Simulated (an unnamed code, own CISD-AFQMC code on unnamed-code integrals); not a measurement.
AlF, SMILES `[F][Al]` (excited triplet) (charge 0, multiplicity 3). This triplet is an excited state, 3.28 eV above the relaxed singlet at the level composite: frozen-core CCSD(T) with HF/cc-pV5Z and the correlation energy extrapolated as X^-3 from cc-pVQZ and cc-pV5Z, plus CCSDT(Q) minus CCSD(T) in cc-pVTZ // B3LYP-D3(BJ)/def2-TZVP (unnamed code).

Z-matrix (Å, degrees):
```
F
Al 1 1.6655
```
Charge 0, spin multiplicity 3.

Frozen-core energies in cc-pVDZ from the unnamed code at a geometry from B3LYP-D3(BJ)/def2-TZVP; the HF reference has <S^2> = 2.00 and the T1 diagnostic is 0.019.

```
level    energy (Ha)
-------  -----------
HF        -341.33240
MP2       -341.54499
CCSD      -341.54890
CCSD(T)   -341.55258
```

Question: Estimate the energies of CCSDT, CCSDT(Q), phaseless AFQMC, CISD trial (own CISD-AFQMC code on the unnamed code integrals; ±0.25 mHa) and CCSDTQ, and give each level's difference from CCSDTQ.

Answer: 
```json
[
 {"level": "MP2", "energy (Ha)": "-341.54499", "difference from CCSDTQ (mHa)": "8.38"},
 {"level": "CCSD", "energy (Ha)": "-341.54890", "difference from CCSDTQ (mHa)": "4.47"},
 {"level": "CCSD(T)", "energy (Ha)": "-341.55258", "difference from CCSDTQ (mHa)": "0.79"},
 {"level": "CCSDT", "energy (Ha)": "-341.55294", "difference from CCSDTQ (mHa)": "0.44"},
 {"level": "CCSDT(Q)", "energy (Ha)": "-341.55344", "difference from CCSDTQ (mHa)": "-0.07"},
 {"level": "phaseless AFQMC, CISD trial (own CISD-AFQMC code on the unnamed code integrals; ±0.25 mHa)", "energy (Ha)": "-341.55342", "difference from CCSDTQ (mHa)": "-0.05"},
 {"level": "CCSDTQ", "energy (Ha)": "-341.55337", "difference from CCSDTQ (mHa)": "0.00"}
]
```
